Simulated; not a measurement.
Input and output of a self-consistent single point for HfVF6 (Fm-3m, 8 atoms in the cell) (unnamed code)

Level of theory: PBEsol+U, default PAW files made with PBE (plane waves; the unnamed code).

This input was run:

Input for a build of the unnamed code from before 0.2:
```yaml
crystal:
  lattice:
    - [0.00000000, 4.02100000, 4.02100000]
    - [4.02100000, 0.00000000, 4.02100000]
    - [4.02100000, 4.02100000, 0.00000000]
  atoms:
    - { symbol: F, position: [0.24491000, 0.24491000, 0.75509000] }
    - { symbol: F, position: [0.75509000, 0.75509000, 0.24491000] }
    - { symbol: F, position: [0.75509000, 0.24491000, 0.24491000] }
    - { symbol: F, position: [0.24491000, 0.75509000, 0.75509000] }
    - { symbol: F, position: [0.24491000, 0.75509000, 0.24491000] }
    - { symbol: F, position: [0.75509000, 0.24491000, 0.75509000] }
    - { symbol: V, position: [0.50000000, 0.50000000, 0.50000000], spin: 2.0 }
    - { symbol: Hf, position: [0.00000000, 0.00000000, 0.00000000] }
basis:
  ecutwfc: 420.0
kpoints:
  mp_grid:
    grid: [4, 4, 4]
hamiltonian:
  xc: pbesol
  pseudopotentials:
    kind: paw
  hubbard:
    sites:
      - { species: V, l: d, u_eff: 3.25 }
magnetization:
  spin_polarized: true
scf:
  occupations:
    method: fermi_dirac
    width: 0.136
output:
  forces: true
  eigenvalues: true
  stress: true
```

Output (repeated stretches shortened):

```
WARN dft: RAYON_NUM_THREADS=1 ignored (pool sized by the plan → 1); use --threads N
F: projections on atomic orbitals take those of the free atom [He] 2s2 2p5, of charge +0.00 (hamiltonian.pseudopotentials.projection_atoms) …
V: projections on atomic orbitals take those of the free atom [Ne] 3s2 3p6 3d3 4s2, of charge +0.00 (hamiltonian.pseudopotentials.projection_atoms) …
Hf: projections on atomic orbitals take those of the free atom [Kr 4d10] 4f14 5s2 5p6 5d2 6s2, of charge +0.00 (hamiltonian.pseudopotentials.projection_atoms) …
scf.n_bands auto-derived: 51 (N_el = 81.0; filled up to band 41; 50 by the electrons, moments and atoms)
Pseudopotentials: kind: paw
Pseudopotential: F, paw, valence charge 7
Pseudopotential: V, paw, valence charge 13
Pseudopotential: Hf, paw, valence charge 26
Crystal: 8 atoms, lattice volume = 130.027 Å³
Basis set: ecut = 420 eV, 2637 PW (Γ), exchange–correlation on 80×80×80 points (8 copies of the dense FFT grid, shifted against one another)
Bands: 51, of which v1, the nominal top of the filled ones, is band 41 counted from 1 (40 counted from 0)
Symmetry: 48 space group operations
Space group: Fm-3m (ITA 225), of the structure as read, at distance tolerance 5.1e-5 Å
Magnetic group: BNS 225.116 (UNI 1618), of the structure as read, at distance tolerance 5.1e-5 Å
k-points: 8 of 64
PAW frozen core: F, regenerated for the run's functional, and the local potential with it
PAW frozen core: V, regenerated for the run's functional, and the local potential with it
PAW frozen core: Hf, regenerated for the run's functional, and the local potential with it
Initial density: superposition of atomic densities (chi_scale 0.1, normalization cell, long waves kept (reshape's long-wave potential 0.05 eV rms))
Starting moments: Σ|m| = 2 μB on 1 of 8 sites
Initial wavefunctions: pseudopotential atomic-orbital guess
Eigensolver: davidson
Functional: x = pbesol(κ = 0.804, μ = 0.12345679012345678), c = pbesol(β = 0.046)
SCF iter   1: F=—  HF=-23310.654269 eV  |F-HF|=—  |Δ(HF+E_count)|=         —  Δρ=1.31e-1 (↑1.31e-1 ↓1.06e-1)  dr2=8.41e1  dr2_m=1.11e0  M=2.995 μB ∫|m|=3.257 μB  β_m=1.00  ethr=3.10e-3  ⟨swp⟩=6.4  Hψ=3164  notcnv=0
all-band conjugate gradients solve this SCF's bands
preconditioner: auto → Resta (q_TF=auto, 2.521 Å⁻¹)
spin=Collinear: Resta preconditioning applied to the charge; magnetization (m = ρ↑ − ρ↓) channel mixes plain (no charge-response kernel on spin).
SCF iter   2: F=—  HF=-23295.719902 eV  |F-HF|=—  |Δ(HF+E_count)|=    1.49e1  Δρ=3.48e-2 (↑3.48e-2 ↓2.97e-2)  dr2=6.86e0  dr2_m=7.00e-2  M=3.000 μB ∫|m|=3.164 μB  β_m=1.00  ethr=3.10e-3  ⟨swp⟩=3.6  Hψ=1966  notcnv=0
SCF iter   3: F=—  HF=-23294.591266 eV  |F-HF|=—  |Δ(HF+E_count)|=    1.13e0  Δρ=2.10e-2 (↑2.10e-2 ↓1.84e-2)  dr2=2.57e0  dr2_m=1.30e-2  M=3.000 μB ∫|m|=3.130 μB  β_m=1.00  ethr=3.10e-3  ⟨swp⟩=3.3  Hψ=1593  notcnv=0  defer=3
   [... lines left out ...]
SCF iter  10: F=—  HF=-23294.352273 eV  |F-HF|=—  |Δ(HF+E_count)|=   3.95e-4  Δρ=9.09e-5 (↑9.09e-5 ↓7.65e-5)  dr2=2.49e-5  dr2_m=1.83e-7  M=3.000 μB ∫|m|=3.080 μB  β_m=0.76  ethr=1.82e-7  ⟨swp⟩=2.0  Hψ=1443  notcnv=0  defer=10
SCF iter  11: F=—  HF=-23294.352314 eV  |F-HF|=—  |Δ(HF+E_count)|=   4.05e-5  Δρ=3.11e-5 (↑2.59e-5 ↓3.11e-5)  dr2=2.86e-6  dr2_m=5.40e-8  M=3.000 μB ∫|m|=3.081 μB  β_m=0.85  ethr=3.08e-8  ⟨swp⟩=2.0  Hψ=1433  notcnv=0  defer=10
SCF iter  12: F=—  HF=-23294.352324 eV  |F-HF|=—  |Δ(HF+E_count)|=   1.04e-5  Δρ=5.67e-6 (↑5.67e-6 ↓4.59e-6)  dr2=1.74e-7  dr2_m=2.05e-9  M=3.000 μB ∫|m|=3.081 μB  β_m=0.92  ethr=3.53e-9  ⟨swp⟩=2.0  Hψ=1425  notcnv=0  defer=10
SCF iter  13: F=-23294.352325 eV  HF=-23294.352325 eV  |F-HF|=4.99e-8  |Δ(HF+E_count)|=   5.89e-7  Δρ=1.81e-6 (↑1.81e-6 ↓1.49e-6)  dr2=1.57e-8  dr2_m=2.54e-10  M=3.000 μB ∫|m|=3.081 μB  ethr=1.23e-10  ⟨swp⟩=8.4  Hψ=3161  notcnv=0
SCF 1 converged in 13 iterations: F = -23294.352325 eV  dr2 = 1.57e-8
SCF converged after 13 iterations
Magnetization: 3.0000 μB (42.0000 up, 39.0000 down)
Absolute magnetization: 3.0830 μB (∫|ρ↑−ρ↓|, with the PAW one-centre terms)
Spin contamination: 0.0041 ħ² per cell (⟨S²⟩ above its minimum at these occupations)
Per-site moments (μB) at R_I (Å): [(0.003992600183480346, 0.81244606575), (0.003992600183480303, 0.81244606575), (0.0039926001834804, 0.81244606575), (0.003992600183480323, 0.81244606575), (0.003992600183480293, 0.81244606575), [...]
Free energy (F): -23294.352325 eV
Harris-Foulkes:  -23294.352325 eV  (|F-HF|=4.99e-8)
Internal energy: -23294.352319 eV  (E = F + TS)
E sigma→0 (E₀):  -23294.352322 eV
Entropy (-TS):   -0.000006 eV (-0.001 meV/atom)
Fermi energy:    7.134496 eV
--- Per-component energies (eV) ---
  E_band       = -895.185624
  E_kinetic    = 1990.910861
  E_local      = -14272.156467  (includes V_loc(G=0)·N_el)
  E_nonlocal   = -828.574233
  E_hartree    = 6214.752058
  E_xc         = -893.371388
  E_vxc        = -1031.720669  (∫ρ·V_xc dr)
  E_hubbard    = 0.778039  (on-site DFT+U / exact-exchange correction)
  E_vhub       = -4.079131  (the Hubbard potential's part of the band-sum identity)
  E_paw        = -9061.743399  (= ΣΔE_a)
  E_vpaw       = 820.913084  (= ΣTr[D̂ρ^β])
  E_aug_tail   = 0.012401  (compensation charges beyond the density's cutoff)
  E_ewald      = -6446.615616
  E_core_change = 1.655427  (= ΣΔE_core)
  E_smearing   = -0.000006  (= −TS)
  E_closure    = 0.000000  (closes the sum)
  Σ components = -23294.352325   (vs F -23294.352325, Δ=0.00e0)
--- Forces (eV/Å), atoms counted from 1 ---
  atom   1  F      0.00000000    -0.00000000     0.44599120
  atom   2  F     -0.00000000     0.00000000    -0.44599120
  atom   3  F      0.44599120    -0.00000000     0.00000000
  atom   4  F     -0.44599120     0.00000000     0.00000000
  atom   5  F      0.00000000     0.44599120     0.00000000
  atom   6  F     -0.00000000    -0.44599120    -0.00000000
  atom   7  V      0.00000000    -0.00000000     0.00000000
  atom   8  Hf    -0.00000000     0.00000000     0.00000000
   [... lines left out ...]
        4.383708      -0.000000       0.000000
       -0.000000       4.383708       0.000000
       -0.000000      -0.000000       4.383708
  P = ⅓ Tr σ = 4.3837 GPa (43.837 kbar)
  The stress holds the Pulay correction. Without it, at fixed plane waves, as pw.x and ABINIT print it: P = 3.7752 GPa
--- Band table (eV; the first three rows and the last of 16) ---
  k-point 0 ↑: bands = ["-58.0898", "-57.2930", "-32.1405", "-32.1405", "-32.1405", "-26.4511", "-26.4511", "-26.4511", "-19.1491", "-18.8095", "-18.8095", "-18.0867", "-18.0867", "-18.0867", "-7.0644", "-7.0644", "-7.0644", "-7.0456", "-7.0456", [...]
  k-point 1 ↑: bands = ["-58.0898", "-57.2929", "-32.1404", "-32.1404", "-32.1404", "-26.4538", "-26.4512", "-26.4512", "-19.0539", "-18.8020", "-18.8020", "-18.1916", "-18.0927", "-18.0927", "-7.0722", "-7.0663", "-7.0663", "-7.0460", "-7.0460", [...]
  k-point 2 ↑: bands = ["-58.0898", "-57.2929", "-32.1404", "-32.1403", "-32.1403", "-26.4566", "-26.4514", "-26.4514", "-18.9277", "-18.7943", "-18.7943", "-18.3277", "-18.0990", "-18.0990", "-7.0798", "-7.0682", "-7.0682", "-7.0464", "-7.0464", [...]
  k-point 7 ↓: bands = ["-57.2791", "-55.4467", "-29.5418", "-29.5418", "-29.5407", "-26.4329", "-26.4300", "-26.4300", "-18.9340", "-18.9125", "-18.7751", "-18.1477", "-18.0671", "-18.0671", "-7.0692", "-7.0661", "-7.0661", "-7.0423", "-7.0423", [...]
Occupation matrices written to occupation_matrices
```

The run converged in 13 iterations.

The starting cell comes from a database of published, mostly measured structures (it also holds non-ambient and calculated ones), without a prior relaxation at this level. Spin-orbit coupling is off. With one magnetic atom in the cell only a parallel order is possible. With U or open f shells several self-consistent states can exist. With a pressure of about 4 GPa the cell is away from its equilibrium volume at this level. The unnamed code's pressure includes its estimate of the finite-basis (Pulay) stress. Without the estimate this run gives 3.78 GPa.

These are the values that this program gave, and no reference: magnets with a U can end in a higher state.
